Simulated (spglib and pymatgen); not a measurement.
HoInPt4: a form to analyse

```cif
data_Ho4In4Pt16
_chemical_formula_sum 'Ho4 In4 Pt16'
_space_group_name_H-M_alt 'F-43m'
_space_group_IT_number 216
_space_group_name_Hall 'F -4 2 3'
_cell_length_a 7.64610
_cell_length_b 7.64610
_cell_length_c 7.64610
_cell_angle_alpha 90.000
_cell_angle_beta 90.000
_cell_angle_gamma 90.000
loop_
_atom_site_label
_atom_site_type_symbol
_atom_site_symmetry_multiplicity
_atom_site_Wyckoff_symbol
_atom_site_fract_x
_atom_site_fract_y
_atom_site_fract_z
_atom_site_occupancy
Ho1 Ho 4 d 0.75000 0.75000 0.75000 1
In1 In 4 a 0.00000 0.00000 0.00000 1
Pt1 Pt 16 e 0.37470 0.37470 0.37470 1
```

Which lines does a powder of this crystal give with Mo Kα radiation (λ = 0.71073 Å)?

Simulated powder pattern, Mo Kα, λ = 0.71073 Å (kinematic, ideal powder, no thermal factors, no anomalous dispersion; the 30 strongest lines at most, above 1 %, up to 2θ = 45°):

```json
[
 {"2θ (°)": "9.23", "I/Imax (%)": "17", "hkl": "(111)"},
 {"2θ (°)": "15.11", "I/Imax (%)": "17", "hkl": "(220)"},
 {"2θ (°)": "17.73", "I/Imax (%)": "100", "hkl": "(311)"},
 {"2θ (°)": "18.53", "I/Imax (%)": "52", "hkl": "(222)"},
 {"2θ (°)": "21.43", "I/Imax (%)": "11", "hkl": "(400)"},
 {"2θ (°)": "23.38", "I/Imax (%)": "5.4", "hkl": "(331)"},
 {"2θ (°)": "26.32", "I/Imax (%)": "7.5", "hkl": "(422)"},
 {"2θ (°)": "27.95", "I/Imax (%)": "38", "hkl": "(511)+(333)"},
 {"2θ (°)": "30.49", "I/Imax (%)": "35", "hkl": "(440)"},
 {"2θ (°)": "31.92", "I/Imax (%)": "4.5", "hkl": "(531)"},
 {"2θ (°)": "34.19", "I/Imax (%)": "3.3", "hkl": "(620)"},
 {"2θ (°)": "35.49", "I/Imax (%)": "13", "hkl": "(533)"},
 {"2θ (°)": "35.91", "I/Imax (%)": "23", "hkl": "(622)"},
 {"2θ (°)": "37.57", "I/Imax (%)": "2.9", "hkl": "(444)"},
 {"2θ (°)": "38.77", "I/Imax (%)": "2.5", "hkl": "(711)+(551)"},
 {"2θ (°)": "40.71", "I/Imax (%)": "3.7", "hkl": "(642)"},
 {"2θ (°)": "41.83", "I/Imax (%)": "24", "hkl": "(731)+(553)"},
 {"2θ (°)": "43.65", "I/Imax (%)": "5.6", "hkl": "(800)"}
]
```

Structure: Materials Project mp-1025022, relaxed with DFT. Worked out with spglib and pymatgen to 0.01 Å.
